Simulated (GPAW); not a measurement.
**Whose spectrum is this?**

Method: GPAW, LDA, RPA, without spin-orbit coupling, line width 0.1 eV (Lorentzian); metals get a typed carrier damping. The response is along the first axis of the cell.

| E (eV) | Im ε |
| --- | --- |
| 0.00 | 0.00 |
| 0.25 | 0.01 |
| 0.50 | 0.03 |
| 0.75 | 0.05 |
| 1.00 | 0.08 |
| 1.25 | 0.13 |
| 1.50 | 0.36 |
| 1.75 | 0.45 |
| 2.00 | 0.47 |
| 2.25 | 1.44 |
| 2.50 | 1.99 |
| 2.75 | 3.05 |
| 3.00 | 2.69 |
| 3.25 | 3.05 |
| 3.50 | 4.80 |
| 3.75 | 7.94 |
| 4.00 | 5.86 |
| 4.25 | 8.54 |
| 4.50 | 10.21 |
| 4.75 | 11.48 |
| 5.00 | 8.51 |
| 5.25 | 7.67 |
| 5.50 | 5.43 |
| 5.75 | 5.26 |
| 6.00 | 4.66 |
| 6.25 | 3.74 |
| 6.50 | 3.72 |
| 6.75 | 3.88 |
| 7.00 | 2.95 |
| 7.25 | 2.72 |
| 7.50 | 2.06 |
| 7.75 | 1.29 |
| 8.00 | 1.18 |
| 8.25 | 1.72 |
| 8.50 | 2.02 |
| 8.75 | 2.14 |
| 9.00 | 2.03 |
| 9.25 | 2.48 |
| 9.50 | 1.85 |
| 9.75 | 2.72 |
| 10.00 | 1.62 |

Problem. All candidates were run at this level. Which one is shown?
A. TlBr (Pm-3m)
B. RbBr (Fm-3m)
C. KBr (Fm-3m)
D. MoS2 (R3m)

Solution. A. TlBr (Pm-3m): ε∞ = 6.04 along the first axis, strongest peak along the first axis at 4.82 eV. The others: KBr (Fm-3m), ε∞ = 2.47 along the first axis, strongest peak along the first axis at 6.91 eV; RbBr (Fm-3m), ε∞ = 2.47 along the first axis, strongest peak along the first axis at 6.98 eV; MoS2 (R3m), ε∞ = 13.75 along the first axis, strongest peak along the first axis at 2.96 eV.

Measured cost of this study's runs, whether or not they are used above (GPAW, LDA), on shared hosts:

| run | formula | atoms | k-mesh | cutoff | local-field cutoff | hardware | runs | wall time |
| --- | --- | --- | --- | --- | --- | --- | --- | --- |
| SCF | TlBr | 2 | 6×6×6 | 450 eV | – | 1 thread of Arm Neoverse V2 | 1 | 3.9 s |
| states at fixed density | TlBr | 2 | 6×6×6 to 10×10×10 | 450 eV | – | 1 thread of Arm Neoverse V2 | 2 | 21 to 57 s each |
| dielectric function | TlBr | 2 | 10×10×10 | 450 eV | 80 eV | 1 thread of Arm Neoverse V2 | 1 | 8.7 s |
| SCF | KBr | 2 | 6×6×6 | 450 eV | – | 1 thread of Arm Neoverse V1 | 1 | 6.6 s |
| states at fixed density | KBr | 2 | 8×8×8 to 16×16×16 | 450 eV | – | 1 thread of Arm Neoverse V1 | 2 | 77 s to 5.2 min each |
| dielectric function | KBr | 2 | 8×8×8 | 450 eV | 50 eV | 1 thread of Arm Neoverse V1 | 1 | 10 s |
| SCF | RbBr | 2 | 6×6×6 | 500 eV | – | 1 thread of Arm Neoverse V1 | 1 | 5.2 s |
| states at fixed density | RbBr | 2 | 12×12×12 | 500 eV | – | 1 thread of Arm Neoverse V1 | 1 | 2.4 min |
| dielectric function | RbBr | 2 | 12×12×12 | 500 eV | 50 eV | 1 thread of Arm Neoverse V1 | 1 | 18 s |
| SCF | MoS2 | 3 | 8×8×8 | 450 eV | – | 1 thread of Intel Xeon 6975P-C (Granite Rapids) | 1 | 26 s |
| states at fixed density | MoS2 | 3 | 12×12×12 to 18×18×18 | 450 eV | – | 1 thread of Intel Xeon 6975P-C (Granite Rapids) | 2 | 3.2 to 9.7 min each |
| dielectric function | MoS2 | 3 | 18×18×18 | 450 eV | 80 eV | 1 thread of Intel Xeon 6975P-C (Granite Rapids) | 1 | 2.4 min |
| states and momentum matrix elements | MoS2 | 3 | 12×12×12 | 450 eV | – | 1 thread of Intel Xeon 6975P-C (Granite Rapids) | 1 | 7 min |

Each time is that of one step. Some steps read the files of earlier runs, which need not all be listed here.
